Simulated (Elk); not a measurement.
A self-consistent single point of Cd (Im-3m, 1 atom in the cell) with Elk

Computed with PBE, all-electron FP-LAPW, Elk's shipped species files, LAPW+lo basis (Elk).

This input was run:

```
tasks
  0

xctype
  20

rgkmax
  7.5

gmaxvr
  14.0

nxoapwlo
  1

stype
  1

swidth
  0.00367493

avec
   -3.3159591227    3.3159591227    3.3159591227
    3.3159591227   -3.3159591227    3.3159591227
    3.3159591227    3.3159591227   -3.3159591227

sppath
  'species/'

atoms
  1   : nspecies
  'Cd.in'   : spfname
  1   : natoms; atposl, bfcmt below
  0.0000000000  0.0000000000  0.0000000000    0.0 0.0 0.0

ngridk
  9 9 9
```

Output (repeated stretches shortened):

```
│ Elk code version 10.2.4 │

All units are atomic (Hartree, Bohr, etc.)

│ Ground-state run starting from atomic densities │

Lattice vectors :
  -3.315959123       3.315959123       3.315959123
   3.315959123      -3.315959123       3.315959123
   3.315959123       3.315959123      -3.315959123

Unit cell volume      :    145.8436403
Brillouin zone volume :    1.700795544

Muffin-tin inner radius fraction :   0.1000000000E-01

Nuclei treated as point charges

Species :    1 (Cd)
 parameters loaded from : Cd.in
 name : cadmium
 nuclear charge    :   -48.00000000
 electronic charge :    48.00000000
 atomic mass :    204912.7175
 muffin-tin radius :    2.600000000
 number of radial points in muffin-tin :    597
 atomic positions (lattice), magnetic fields (Cartesian) :
   1 :   0.00000000  0.00000000  0.00000000    0.00000000  0.00000000  0.00000000

Total number of atoms per unit cell :    1

Spin treatment :
 spin-unpolarised

Number of Bravais lattice symmetries :   48
Number of crystal symmetries         :   48
Crystal has inversion symmetry
Real symmetric eigensolver will be used

k-point grid :      9     9     9
k-point offset :    0.000000000       0.000000000       0.000000000
k-point set is reduced with full crystal symmetry group
Total number of k-points :       35

Muffin-tin radius times maximum |G+k| :    7.500000000
 using average radius
Maximum |G+k| for APW functions       :    2.884615385
Maximum (1/2)|G+k|²                   :    4.160502959
Maximum |G| for potential and density :    14.00000000
 potential will be trimmed for |G| > 2 gkmax
Constant for pseudocharge density :    9
Radial integration step length :    4

G-vector grid sizes :     27    27    27
Number of G-vectors :     6819

Maximum angular momentum used for
 APW functions                      :    8
 outer part of muffin-tin           :    6
 inner part of muffin-tin           :    1

Total nuclear charge    :   -48.00000000
Total core charge       :    30.00000000
Total valence charge    :    18.00000000
Total excess charge     :    0.000000000
Total electronic charge :    48.00000000

Effective Wigner radius, rₛ :   0.8985023481

Number of empty states         :    4
Total number of valence states :   13
Total number of core states    :   30

Total number of local-orbitals :   17

Exchange-correlation functional :     20     0     0
 Perdew-Burke-Ernzerhof, Phys. Rev. Lett. 77, 3865 (1996)
 gradient requirement :    1
 generalised gradient approximation (GGA)

Smearing type :    1
 Methfessel-Paxton order 1, Phys. Rev. B 40, 3616 (1989)
Smearing width :   0.3674930000E-02
Effective electronic temperature (K) :    1160.451112

Mixing type :    3
 Broyden mixing, J. Phys. A: Math. Gen. 17, L317 (1984)

Kohn-Sham potential initialised from atomic data

│ Self-consistent loop started │
│ Loop number : 1 │
 total energy                :     -5597.16953445
│ Loop number : 2 │
 total energy                :     -5597.23418283
RMS change in Kohn-Sham potential (target) :   0.1031607409     (  0.1000000000E-05)
Absolute change in total energy (target)   :   0.6464837935E-01 (  0.1000000000E-03)
│ Loop number : 3 │
 total energy                :     -5597.22697384
RMS change in Kohn-Sham potential (target) :   0.1022754228     (  0.1000000000E-05)
Absolute change in total energy (target)   :   0.8953102773E-02 (  0.1000000000E-03)
│ Loop number : 4 │
 total energy                :     -5596.61398821
RMS change in Kohn-Sham potential (target) :   0.5251201623E-01 (  0.1000000000E-05)
Absolute change in total energy (target)   :   0.6107473503     (  0.1000000000E-03)
│ Loop number : 5 │
 total energy                :     -5596.23179979
RMS change in Kohn-Sham potential (target) :   0.1787652821E-01 (  0.1000000000E-05)
Absolute change in total energy (target)   :   0.5348752576     (  0.1000000000E-03)
│ Loop number : 6 │
 total energy                :     -5596.11915420
RMS change in Kohn-Sham potential (target) :   0.4702141892E-02 (  0.1000000000E-05)
Absolute change in total energy (target)   :   0.2463644048     (  0.1000000000E-03)
│ Loop number : 7 │
 total energy                :     -5596.09112031
RMS change in Kohn-Sham potential (target) :   0.5633486996E-03 (  0.1000000000E-05)
Absolute change in total energy (target)   :   0.8962499078E-01 (  0.1000000000E-03)
│ Loop number : 8 │
 total energy                :     -5596.09946141
RMS change in Kohn-Sham potential (target) :   0.6002352249E-04 (  0.1000000000E-05)
Absolute change in total energy (target)   :   0.1406514956E-01 (  0.1000000000E-03)
│ Loop number : 9 │
 total energy                :     -5596.09904440
RMS change in Kohn-Sham potential (target) :   0.2823197910E-04 (  0.1000000000E-05)
Absolute change in total energy (target)   :   0.3933300245E-02 (  0.1000000000E-03)
│ Loop number : 10 │
 total energy                :     -5596.09782658
RMS change in Kohn-Sham potential (target) :   0.1599294262E-04 (  0.1000000000E-05)
Absolute change in total energy (target)   :   0.2201142152E-02 (  0.1000000000E-03)
│ Loop number : 11 │
 total energy                :     -5596.09714404
RMS change in Kohn-Sham potential (target) :   0.8578683192E-06 (  0.1000000000E-05)
Absolute change in total energy (target)   :   0.1232831612E-02 (  0.1000000000E-03)
│ Loop number : 12 │
 total energy                :     -5596.09711258
RMS change in Kohn-Sham potential (target) :   0.4293055800E-06 (  0.1000000000E-05)
Absolute change in total energy (target)   :   0.3396611128E-03 (  0.1000000000E-03)
│ Loop number : 13 │
 total energy                :     -5596.09710880
RMS change in Kohn-Sham potential (target) :   0.6707187332E-07 (  0.1000000000E-05)
Absolute change in total energy (target)   :   0.8869497833E-04 (  0.1000000000E-03)
Convergence targets achieved

│ Loop number : 14 │

Energies :
 Fermi                       :     0.238143964351
 sum of eigenvalues          :     -3359.68251980
 electron kinetic            :      5866.78520442
 core electron kinetic       :      5681.66228999
 Coulomb                     :     -11308.0467072
 Coulomb potential           :     -9024.54926645
 nuclear-nuclear             :     -510.735721307
 electron-nuclear            :     -12570.0727053
 Hartree                     :      1772.76171941
 Madelung                    :     -6795.77207394
 xc potential                :     -201.918457769
 exchange                    :     -152.279455374
 correlation                 :     -2.55615140517
 total energy                :     -5596.09710953

Density of states at Fermi energy :    29.80520732
 (states/Hartree/unit cell)

Estimated indirect band gap :   0.8851683530E-02
 from k-point     33 to k-point     18
Estimated direct band gap   :   0.8535934263E-01
 at k-point     26

Charges :
 core                        :    30.00000000
 valence                     :    18.00000000
 interstitial                :    1.363974045
 muffin-tins (core leakage)
  species :    1 (Cd)
   atom    1                 :    46.63602595     (  0.2443929427E-03)
 total in muffin-tins        :    46.63602595
 total calculated charge     :    47.99927029
 total charge                :    48.00000000
 error                       :   0.7297065497E-03

│ Self-consistent loop stopped │
```

The run converged in 14 iterations. The count includes the last loop, which Elk runs after its targets are met.

The starting cell was generated: these elements placed on a structure prototype, without a prior relaxation; it need not be a known phase or ordering of this composition. Values depend on the basis (sphere radii, cutoffs, local orbitals), which need not be converged. The log's line on a gap gives a spacing of levels on this mesh, which the program prints for metals too.
